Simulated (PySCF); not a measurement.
Gas-phase reaction: C4H10 (isobutane) + C4H6 (butadiene) → 4 C2H4

Computed with PySCF (xtb for GFN2) and rigid-rotor harmonic-oscillator thermochemistry at 1 bar. Table values come from the NASA 1993 polynomials. † marks an energy on the PBE0/def2-TZVP geometry and frequencies; other levels use their own. CCSD(T) freezes the core. All species are closed-shell singlets. B3LYP is the form with VWN-RPA correlation. CCSD(T) isn't extrapolated to the basis-set limit.

Levels: a) CCSD(T)/def2-SVP†; b) GFN2-xTB; c) PBE0/def2-SVP†; d) B3LYP/def2-TZVP†.

Order the levels by the distance of their ΔH°(298 K) from the table for this reaction, closest first.

a (+13 kJ), d (-38 kJ), c (+55 kJ), b (+93 kJ)

The table gives 235 kJ. The order holds for this reaction alone, and for the 1993 entries, some of which have been revised since.
